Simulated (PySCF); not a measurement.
Gas-phase reaction: 2 GeO + 2 ClO ⇌ 2 GeO2 + Cl2

Computed with PySCF (xtb for GFN2) and rigid-rotor harmonic-oscillator thermochemistry at 1 bar. † marks an energy on the PBE0/def2-TZVP geometry and frequencies; other levels use their own. 6-31G* has spherical d functions here. Open shells (unrestricted): ClO (multiplicity 2, electronic degeneracy 4); the rest are closed-shell singlets. GFN2 has no spin-polarisation term. Spin-orbit splitting is ignored; it lowers the true energy and changes the entropy of ClO. B3LYP is the form with VWN-RPA correlation. Ge: all electrons, no relativistic terms. GeO2: computed as isolated molecules; such fragments, hydroxides, amides, oligomers or adducts are transient or little studied in the gas. The harmonic model lacks anharmonicity and excited electronic states, which grow with temperature; levels with a mode under 35 cm⁻¹ are left out.

```csv
level,"ΔE electronic, kJ","ΔH°(298 K), kJ","ΔS°(298 K), J/K","ΔG°(1800 K), kJ"
B3LYP/6-31G*,-217,-210,-185,107
B3LYP/def2-TZVP†,-263,-256,-189,69
BLYP/def2-TZVP†,-268,-261,-189,64
GFN2-xTB,-414,-408,-180,-102
PBE/def2-SVP,-305,-298,-186,19
PBE0/def2-QZVP†,-287,-280,-189,45
PBE0/def2-TZVP,-291,-284,-189,41
```
ΔH° is lowest at GFN2-xTB and highest at B3LYP/6-31G*. No reference value is set beside these.
